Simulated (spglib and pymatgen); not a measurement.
## ZrSnRh: a form to analyse

```cif
data_Rh6Sn6Zr6
_chemical_formula_sum 'Zr6 Sn6 Rh6'
_space_group_name_H-M_alt 'P-62c'
_space_group_IT_number 190
_space_group_name_Hall 'P -6c -2c'
_cell_length_a 7.36145
_cell_length_b 7.36145
_cell_length_c 7.29566
_cell_angle_alpha 90.000
_cell_angle_beta 90.000
_cell_angle_gamma 120.000
loop_
_atom_site_label
_atom_site_type_symbol
_atom_site_symmetry_multiplicity
_atom_site_Wyckoff_symbol
_atom_site_fract_x
_atom_site_fract_y
_atom_site_fract_z
_atom_site_occupancy
Zr1 Zr 6 h 0.61112 0.01686 0.25000 1
Sn1 Sn 6 g 0.00000 0.26968 0.00000 1
Rh1 Rh 4 f 0.33333 0.66667 0.03563 1
Rh2 Rh 2 b 0.00000 0.00000 0.25000 1
```

### Question
Which lines does a powder of this crystal give with Cu Kα radiation (λ = 1.54184 Å)?

### Answer
Simulated powder pattern, Cu Kα, λ = 1.54184 Å (kinematic, ideal powder, no thermal factors, no anomalous dispersion; the 30 strongest lines at most, above 1 %, up to 2θ = 90°):

```csv
2θ (°),d (Å),I/Imax (%),hkl
24.18,3.681,4.4,(1 1 -2 0)
24.40,3.648,5.1,(0002)
34.62,2.591,100,(1 1 -2 2)
37.32,2.410,42,(2 1 -3 0)
37.47,2.400,76,(2 0 -2 2)
39.38,2.288,3.8,(2 1 -3 1)
39.67,2.272,5.5,(1 0 -1 3)
42.54,2.125,58,(3 0 -3 0)
45.09,2.011,35,(2 1 -3 2)
50.01,1.824,20,(0004)
51.70,1.768,7.9,(3 1 -4 0)
55.96,1.643,6.2,(2 2 -4 2)
57.85,1.594,3.4,(4 0 -4 0)
57.96,1.591,4.2,(3 1 -4 2)
63.62,1.463,4.5,(3 2 -5 0)
64.03,1.454,16,(2 1 -3 4)
67.30,1.391,5.4,(4 1 -5 0)
67.70,1.384,22,(3 0 -3 4)
69.21,1.358,34,(3 2 -5 2)
72.75,1.300,3.2,(4 1 -5 2)
74.78,1.270,5.4,(3 1 -4 4)
76.29,1.248,3.3,(2 1 -3 5)
79.56,1.205,5.2,(4 2 -6 0)
79.66,1.204,9.0,(5 0 -5 2)
79.94,1.200,3.4,(4 0 -4 4)
83.78,1.155,7.8,(1 1 -2 6)
84.64,1.145,5.0,(5 1 -6 0)
85.01,1.141,4.2,(3 2 -5 4)
85.46,1.136,4.9,(2 0 -2 6)
89.77,1.092,11,(5 1 -6 2)
```

Coordinates from mp-4667 of the Materials Project (computed, not measured). By spglib and pymatgen, symprec 0.01 Å.
